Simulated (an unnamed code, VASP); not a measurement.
# Cross-check of TlGa between VASP and the unnamed code

Wanted: the spread between two codes on one cell, functional and k mesh. The cell is invented: other elements were put on sites of a known structure type. It may not be a known or stable phase. The cell is taken from a series of VASP runs on this material, whose earlier steps may have relaxed, scaled or displaced it; both programs get it as it stands.

Program: the unnamed code. Level of theory: plane waves, with VASP 6.6.1 beside it; single point at PBE. Results are calculated unless marked as measured.

## 1. The starting structure

Symmetry: Fm-3m, No. 225, cubic system. The conventional cell has a = 5.986 Å, b = 5.986 Å, c = 5.986 Å, α = 90.00°, β = 90.00°, γ = 90.00°. Nearest to Tl lie 6 Ga at 2.99 Å. Ga has 6 Tl at 2.99 Å nearest. Farther neighbours are not listed.

Structure file:

```cif
data_structure
_symmetry_space_group_name_H-M 'P 1'
_symmetry_Int_Tables_number 1
_cell_length_a 4.2326
_cell_length_b 4.2326
_cell_length_c 4.2326
_cell_angle_alpha 60.000
_cell_angle_beta 60.000
_cell_angle_gamma 60.000
_cell_volume 53.62
loop_
_atom_site_label
_atom_site_type_symbol
_atom_site_fract_x
_atom_site_fract_y
_atom_site_fract_z
_atom_site_occupancy
Tl1 Tl 0.00000 0.00000 0.00000 1
Ga2 Ga 0.50000 0.50000 0.50000 1
```

## 2. VASP: single point, PBE

A single point gives forces, pressure and levels at one fixed geometry, so differences don't come from the geometry; what else differs is listed under the comparison.

Lines of VASP's logs that name or quote its potential files are left out.

Input file INCAR:

```
SYSTEM = TlGa
PREC = Accurate
ENCUT = 400
EDIFF = 1E-06
NELM = 100
ISMEAR = -1
SIGMA = 0.05
LREAL = .FALSE.
ALGO = Normal
GGA = PE
LORBIT = 11
LWAVE = .FALSE.
LCHARG = .TRUE.
ISIF = 2
LELF = .TRUE.
LVHAR = .TRUE.
```

Input file POSCAR:

```
TlGa
1.0
    0.0000000000      2.9929175731      2.9929175731
    2.9929175731      0.0000000000      2.9929175731
    2.9929175731      2.9929175731      0.0000000000
Tl Ga
1 1
Direct
    0.0000000000      0.0000000000      0.0000000000
    0.5000000000      0.5000000000      0.5000000000
```

Input file KPOINTS:

```
Automatic mesh
0
Gamma
8 8 8
0 0 0
```

The projector-augmented-wave data sets are Tl_d and Ga_d (PBE family, release 64).

The run is started by

```
> mpirun -np 1 vasp_std
```

Numbers of over 12 decimals in the logs are rounded to 6 here.

Log:

```text
[banner, memory and clock lines left out]
running    1 mpi-ranks, on    1 nodes
 distrk:  each k-point on    1 cores,    1 groups
 distr:  one band on    1 cores,    1 groups

 POSCAR found type information on POSCAR TlGa
 POSCAR found :  2 types and       2 ions
 LDA part: xc-table for (Slater+PW92), standard interpolation
 POSCAR, INCAR and KPOINTS ok, starting setup
 FFT: planning ... GRIDC
 FFT: planning ... GRID_SOFT
 FFT: planning ... GRID
 WAVECAR not read
 entering main loop
       N       E                     dE             d eps       ncg     rms          rms(c)
DAV:   1     0.132847737181E+03    0.13285E+03   -0.11962E+04   994   0.179E+03
DAV:   2     0.177806190604E+01   -0.13107E+03   -0.12879E+03  1037   0.347E+02
DAV:   3    -0.471490049783E+01   -0.64930E+01   -0.64707E+01  1127   0.782E+01
DAV:   4    -0.480355280723E+01   -0.88652E-01   -0.88620E-01  1111   0.923E+00
DAV:   5    -0.480581039254E+01   -0.22576E-02   -0.22575E-02  1299   0.135E+00    0.275E+00
DAV:   6    -0.476133916802E+01    0.44471E-01   -0.10181E-01  1114   0.324E+00    0.193E+00
DAV:   7    -0.475591771048E+01    0.54215E-02   -0.32417E-02  1126   0.167E+00    0.821E-01
DAV:   8    -0.475566887243E+01    0.24884E-03   -0.23796E-03  1092   0.487E-01    0.830E-02
DAV:   9    -0.475566172426E+01    0.71482E-05   -0.52848E-05  1348   0.800E-02    0.139E-02
DAV:  10    -0.475567125686E+01   -0.95326E-05   -0.95067E-06  1081   0.221E-02    0.643E-03
DAV:  11    -0.475567091450E+01    0.34237E-06   -0.17037E-07   672   0.356E-03
   1 F= -.47556709E+01 E0= -.47524075E+01  d E =-.652685E-02
```

OUTCAR, selected parts (step 2):

```text
ion  position               nearest neighbor table
   1  0.000  0.000  0.000-   2 2.99   2 2.99   2 2.99   2 2.99   2 2.99   2 2.99
   2  0.500  0.500  0.500-   1 2.99   1 2.99   1 2.99   1 2.99   1 2.99   1 2.99

  LATTYP: Found a face centered cubic cell.
 ALAT       =     5.9858351462

 Subroutine GETGRP returns: Found 48 space group operations
 (whereof 48 operations were pure point group operations)

The static configuration has the point symmetry O_h .

 Found     29 irreducible k-points:

   k-points           NKPTS =     29   k-points in BZ     NKDIM =     29   number of bands    NBANDS=     17

   dimension x,y,z NGX =    28 NGY =   28 NGZ =   28
   dimension x,y,z NGXF=    56 NGYF=   56 NGZF=   56

   ENCUT  =  400.0 eV  29.40 Ry    5.42 a.u.   6.90  6.90  6.90*2*pi/ulx,y,z

   NELECT =      26.0000    total number of electrons

 k-points in reciprocal lattice and weights: Automatic mesh
   0.00000000  0.00000000  0.00000000       0.002
   0.12500000  0.00000000  0.00000000       0.016
   0.25000000  0.00000000  0.00000000       0.016
   0.37500000  0.00000000  0.00000000       0.016
   0.50000000  0.00000000  0.00000000       0.008
   0.12500000  0.12500000  0.00000000       0.012
   0.25000000  0.12500000  0.00000000       0.047
   0.37500000  0.12500000  0.00000000       0.047
   0.50000000  0.12500000  0.00000000       0.047
[...]
-0.37500000  0.50000000  0.12500000       0.023
  -0.25000000  0.50000000  0.25000000       0.012

 average (electrostatic) potential at core
       1 -84.6855       2 -65.5745

 E-fermi :   4.9733

 k-point     1 :       0.0000    0.0000    0.0000
  band No.  band energies     occupation
    ...
      7      -6.4597      2.00000
      8      -6.4597      2.00000
      9      -6.4454      2.00000
     10      -6.4454      2.00000
     11      -4.8492      2.00000
     12       5.8331      0.00000
     13       7.0193      0.00000
     14       7.0193      0.00000
     15       7.0193      0.00000
     16      12.6099      0.00000
    ...

 k-point     2 :       0.1250    0.0000    0.0000
  band No.  band energies     occupation
    ...
      8      -6.4628      2.00000
      9      -6.4463      2.00000
     10      -6.4463      2.00000
     11      -4.6462      2.00000
     12       4.2902      2.00000
     13       7.0633      0.00000
     14       7.0633      0.00000
     15       8.0374      0.00000
     16      11.5012      0.00000
     17      11.7498      0.00000

 k-point     3 :       0.2500    0.0000    0.0000
  band No.  band energies     occupation
    ...
      8      -6.4742      2.00000
      9      -6.4217      2.00000
     10      -6.4217      2.00000
     11      -4.0334      2.00000
     12       2.1755      2.00000
     13       7.2312      0.00000
     14       7.2312      0.00000
     15       8.5553      0.00000
     16      10.3640      0.00000
     17      10.3881      0.00000

  Total        0.0029641      0.0029641      0.0029641      0.0000000     -0.0000000     -0.0000000
  in kB        0.0885709      0.0885709      0.0885709      0.0000000     -0.0000000     -0.0000000
  external PRESSURE =       0.0885709 kB  Pullay stress =       0.0000000 kB

  energy-cutoff  :      400.00
  volume of cell :       53.62
      direct lattice vectors                 reciprocal lattice vectors
     0.000000000  2.992917573  2.992917573    -0.167061066  0.167061066  0.167061066
     2.992917573  0.000000000  2.992917573     0.167061066 -0.167061066  0.167061066
     2.992917573  2.992917573  0.000000000     0.167061066  0.167061066 -0.167061066

 POSITION                                       TOTAL-FORCE (eV/Angst)
 -----------------------------------------------------------------------------------
      0.00000      0.00000      0.00000        -0.000000      0.000000      0.000000
      2.99292      2.99292      2.99292         0.000000     -0.000000     -0.000000
 -----------------------------------------------------------------------------------
    total drift:                                0.000000      0.000000      0.000000

  FREE ENERGIE OF THE ION-ELECTRON SYSTEM (eV)
  ---------------------------------------------------
  free  energy   TOTEN  =        -4.7556709145 eV

  energy  without entropy=       -4.7491440631  energy(sigma->0) =       -4.75240749

 total charge
# of ion       s       p       d       tot
------------------------------------------
    1        1.139   0.468   9.631  11.238
    2        1.066   0.486   9.934  11.486
--------------------------------------------------
tot          2.205   0.954  19.565  22.724

[... 3 further parts left out ...]
```

The k-mesh is coarse for a metal.

The run ends at a pressure of 0.01 GPa.

## 3. The unnamed code: single point, PBE

The unnamed code runs on its default PAW (the set named soft_2) files.

The same cell, functional, mesh and smearing now go to the unnamed code, which takes its cutoff from its data sets.

Input file input.yaml:

```yaml
crystal:
  lattice:
    - [0.0, 2.9929175731, 2.9929175731]
    - [2.9929175731, 0.0, 2.9929175731]
    - [2.9929175731, 2.9929175731, 0.0]
  atoms:
    - { symbol: Tl, position: [0.0, 0.0, 0.0] }
    - { symbol: Ga, position: [0.5, 0.5, 0.5] }
hamiltonian:
  xc: pbe
  pseudopotentials: { kind: paw }
kpoints:
  mp_grid: { grid: [8, 8, 8] }
scf:
  occupations: { method: fermi_dirac, width: 0.05 }
  n_extra_bands: 4
output:
  forces: true
  stress: true
  eigenvalues: true
  write_density: true
  write_potential: true
  elf: true
  volumetric_format: npy
```

The run is started by

```
> dft run input.yaml --threads 2 --pin off --max-ram 4608MiB --backend cpu --events-out ev --progress --plain --runs-dir out
```

Log:

```text
scf.n_extra_bands = 4 over 13 filled bands (N_el = 26.0): the run solves 17 bands
Engine: dft, aarch64-unknown-linux-gnu
Pseudopotentials: kind: paw
Pseudopotential: Tl, paw, valence charge 13, recommended cutoff 420 eV (normal), Tl.paw
Pseudopotential: Ga, paw, valence charge 13, recommended cutoff 420 eV (normal), Ga.paw
Functional definition: PBE
  parameter kappa = 0.804
  parameter beta = 0.066725
  exchange = pbe_x(kappa = kappa, mu = beta*pi^2/3)
  correlation = pbe_c(beta = beta)
Crystal: 2 atoms, lattice volume = 53.618 Å³
Basis set: ecut = 420 eV, 1067 PW (Γ), exchange–correlation on 60×60×60 points (8 copies of the dense FFT grid, shifted against one another)
Bands: 17, of which v1, the nominal top of the filled ones, is band 13 counted from 1 (12 counted from 0)
Symmetry: 48 space group operations
Space group: Fm-3m (ITA 225), of the structure as read, at distance tolerance 3.8e-5 Å
k-points: 29 of 512
Non-local potential: Tl, projectors of the file, l = 0: 2, l = 1: 2, l = 2: 2, l = 3: 1
Non-local potential: Ga, projectors of the file, l = 0: 2, l = 1: 2, l = 2: 3, l = 3: 1
PAW form: soft (Blöchl's): semilocal exchange-correlation on the pseudo side does not see the compensation charge
PAW one-centre angular grid: Tl, 590 points (default); XC on 64 Gauss nodes
PAW one-centre angular grid: Ga, 590 points (default); XC on 64 Gauss nodes
Initial density: superposition of atomic densities (neutral atoms: chi_scale 0, normalization atom), corrected by the library's trained network
Initial wavefunctions: pseudopotential atomic-orbital guess
Functional: x = pbe(κ = 0.804, μ = 0.219515), c = pbe(β = 0.066725)
SCF iter   1: F=—  HF=-15226.794639 eV  |F-HF|=—  |Δ(HF+E_count)|=         —  Δρ=6.81e-4  dr2=2.73e-4  ethr=1.77e-3  ⟨swp⟩=6.0  Hψ=2486  notcnv=0
preconditioner: auto → none  [insulator: Δε(μ)=0.180 eV  Ē_g=15.079 eV  σ=0.050 eV  W_gap=0.69  n_scr=14 (ndim 8)  ℏωp=25.9 eV  f_vac=0.000  D(μ)=0.74/eV (n_scr^D=0)  ε∞_Penn≈3.9]
SCF iter   2: F=—  HF=-15226.793892 eV  |F-HF|=—  |Δ(HF+E_count)|=   7.47e-4  Δρ=2.73e-4  dr2=2.44e-5  ethr=1.05e-6  ⟨swp⟩=2.2  Hψ=1111  notcnv=0
SCF iter   3: F=—  HF=-15226.793930 eV  |F-HF|=—  |Δ(HF+E_count)|=   3.78e-5  Δρ=1.29e-4  dr2=3.38e-6  ethr=9.39e-8  ⟨swp⟩=2.0  Hψ=861  notcnv=0  defer=1
SCF iter   4: F=—  HF=-15226.793935 eV  |F-HF|=—  |Δ(HF+E_count)|=   5.62e-6  Δρ=5.07e-5  dr2=7.18e-7  ethr=1.30e-8  ⟨swp⟩=2.0  Hψ=861  notcnv=0  defer=1
iter 5 did not close the SCF: its close was put off for the readings that it lacked (scf_convergence_deferred on its scf_iter line)
SCF iter   5: F=-15226.793937 eV  HF=-15226.793937 eV  |F-HF|=1.51e-9  |Δ(HF+E_count)|=   1.72e-6  Δρ=9.59e-6  dr2=3.17e-8  ethr=2.76e-9  ⟨swp⟩=2.0  Hψ=864  notcnv=0  defer=1
SCF iter   6: F=-15226.793937 eV  HF=-15226.793937 eV  |F-HF|=1.16e-9  |Δ(HF+E_count)|=   1.83e-8  Δρ=1.49e-6  dr2=8.54e-10  ethr=1.22e-10  ⟨swp⟩=5.6  Hψ=2809  notcnv=0
SCF 1 converged in 6 iterations: F = -15226.793937 eV  dr2 = 8.54e-10
  greatest PAW one-centre occupation: 0.995 electrons in one spin orbital (limit 2), on the Ga atom at site 1 (counted from 0), in its partial waves of l = 2
SCF converged after 6 iterations
Free energy (F): -15226.793937 eV
Harris-Foulkes:  -15226.793937 eV  (|F-HF|=1.16e-9)
Internal energy: -15226.787433 eV  (E = F + TS)
E sigma→0 (E₀):  -15226.790685 eV
Entropy (-TS):   -0.006504 eV (-3.252 meV/atom)
Fermi energy:    8.486870 eV
--- Per-component energies (eV) ---
  E_band       = -68.451038
  E_kinetic    = 447.761326
  E_local      = -2936.791116  (includes V_loc(G=0)·N_el)
  E_nonlocal   = 738.237163
  E_hartree    = 1279.654555
  E_xc         = -299.289245
  E_vxc        = -199.210229  (∫ρ·V_xc dr)
  E_paw        = -12149.354598  (= ΣΔE_a)
  E_vpaw       = -677.757436  (= ΣTr[D̂ρ^β])
  E_aug_tail   = -0.000069  (compensation charges beyond the density's cutoff)
  E_ewald      = -2307.005450
  E_smearing   = -0.006504  (= −TS)
  E_closure    = 0.000000  (closes the sum)
  Σ components = -15226.793937   (vs F -15226.793937, Δ=0.00e0)
--- Forces (eV/Å), atoms counted from 1 ---
  atom   1  Tl    -0.00000000     0.00000000     0.00000000
  atom   2  Ga     0.00000000    -0.00000000     0.00000000
  max |Σ_I F_I| component: 3.94e-29 eV/Å
--- Stress (GPa, compression-positive) ---
        0.168187       0.000000       0.000000
       -0.000000       0.168187      -0.000000
        0.000000      -0.000000       0.168187
  P = ⅓ Tr σ = 0.1682 GPa (1.682 kbar)
--- Band table (eV; the first three rows and the last of 29) ---
  k-point 0: bands = [... 9 lower, -2.9375, -1.3319, 9.3591, 10.5317, 10.5317, 10.5317, 16.1238, 16.1238]
  k-point 1: bands = [... 9 lower, -2.9390, -1.1288, 7.8100, 10.5756, 10.5756, 11.5556, 15.0134, 15.2601]
  k-point 2: bands = [... 9 lower, -2.9145, -0.5160, 5.6934, 10.7433, 10.7433, 12.0728, 13.8804, 13.8983]
  k-point 28: bands = [... 9 lower, -2.8403, 2.8359, 3.6322, 6.2617, 6.2617, 12.6024, 13.1880, 16.2663]
```

The job ended after 2.1 s (2 threads of Arm Neoverse N1, shared host; peak memory 0.32 GiB).

The run ends at a pressure of 0.17 GPa.

## 4. Differences

Known differences besides the potentials themselves: the cutoff is 420 eV in the unnamed code and 400 eV in VASP; VASP leaves aspherical gradient terms in its spheres out (LASPH is not set), the unnamed code keeps them. Total energies have different zeros and are not compared.

The two programs side by side:

| quantity | unnamed code | VASP | difference |
| --- | --- | --- | --- |
| pressure (GPa) | 0.17 | 0.01 | +0.16 |

The unnamed code's pressure holds a Pulay correction of 0.04 GPa; VASP's holds none.

## 5. Summary of results

```yaml
difference_in_pressure_single_point_pbe: 0.16 GPa
```

**Reading.** The difference in pressure is 0.16 GPa (single point, PBE), within the 1 GPa picked in this series as the mark of a large difference. How closely two codes agree says nothing of how well the functional describes the real material.

[Lines on the potential files, build, host, timing and source positions are cut from VASP's logs without a mark.]

[Logs are printed without paths, hosts, clocks, repeated set-up lines and the standing remarks that a program may print on its own settings, such as how far it seeks lower states.]

[Hosts, paths, dates, database ids (printed as entryN), source tags and the programs' standing remarks are cut or masked in the printed files.]
